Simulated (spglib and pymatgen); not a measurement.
# BaAlSn: one structure

Space group P-6m2 (No. 187); a = 4.696 Å, b = 4.696 Å, c = 5.177 Å, α = 90.00°, β = 90.00°, γ = 120.00°

| atom | site | symmetry | x | y | z |
|---|---|---|---|---|---|
| Ba | 1e | -6m2 | 0.6667 | 0.3333 | 0.0000 |
| Al | 1b | -6m2 | 0.0000 | 0.0000 | 0.5000 |
| Sn | 1d | -6m2 | 0.3333 | 0.6667 | 0.5000 |

Task: Which lines does a powder of this crystal give with Fe Kα radiation (λ = 1.93735 Å)?

Result: Simulated powder pattern, Fe Kα, λ = 1.93735 Å (kinematic, ideal powder, no thermal factors, no anomalous dispersion; the 30 strongest lines at most, above 1 %, up to 2θ = 90°):

```tsv
2θ (°)	d (Å)	I/Imax (%)	hkl
27.56	4.067	18	(1 0 -1 0)
35.26	3.198	100	(1 0 -1 1)
43.95	2.589	15	(0002)
48.73	2.348	33	(1 1 -2 0)
52.66	2.184	6.7	(1 0 -1 2)
56.89	2.034	2.7	(2 0 -2 0)
61.56	1.893	21	(2 0 -2 1)
67.69	1.739	25	(1 1 -2 2)
74.56	1.599	2.5	(2 0 -2 2)
75.14	1.589	12	(1 0 -1 3)
78.12	1.537	2.2	(2 1 -3 0)
82.19	1.474	19	(2 1 -3 1)
```

Coordinates from mp-1227950 of the Materials Project (computed, not measured). By spglib and pymatgen, symprec 0.01 Å.
